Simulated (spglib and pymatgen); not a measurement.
## Hf6CoSb2 in P-62m

Space group P-62m (No. 189); a = b = 7.702 Å, c = 3.556 Å, α = β = 90.00°, γ = 120.00°

```json
[
 {"atom": "Hf", "site": "3g", "symmetry": "m2m", "x": "0.7610", "y": "0.7610", "z": "0.5000"},
 {"atom": "Hf", "site": "3f", "symmetry": "m2m", "x": "0.0000", "y": "0.6024", "z": "0.0000"},
 {"atom": "Co", "site": "1a", "symmetry": "-62m", "x": "0.0000", "y": "0.0000", "z": "0.0000"},
 {"atom": "Sb", "site": "2d", "symmetry": "-6..", "x": "0.3333", "y": "0.6667", "z": "0.5000"}
]
```

In the conventional cell, repeated periodically, the Hf atom at (0.7610, 0.7610, 0.5000) of the first cell is removed; no atom relaxes.

Problem. What space group results, and how do the sites split?

Solution. Orthorhombic, point group mm2 (order 4, from 12), Pearson symbol oS16. (No energy is implied.) Sites in one of the equivalent settings:

Space group Amm2 (No. 38); a = 3.556 Å, b = 13.341 Å, c = 7.702 Å, α = 90.00°, β = 90.00°, γ = 90.00°

| atom | site | symmetry | x | y | z |
|---|---|---|---|---|---|
| Hf | 4e | m.. | 0.5000 | 0.1195 | 0.1195 |
| Hf | 4d | m.. | 0.0000 | 0.3012 | 0.3012 |
| Hf | 2a | mm2 | 0.0000 | 0.0000 | 0.3976 |
| Co | 2a | mm2 | 0.0000 | 0.0000 | 0.0000 |
| Sb | 4e | m.. | 0.5000 | 0.1667 | 0.5000 |

Coordinates from mp-1206239 of the Materials Project (computed, not measured). (spglib and pymatgen; tolerance 0.01 Å.)
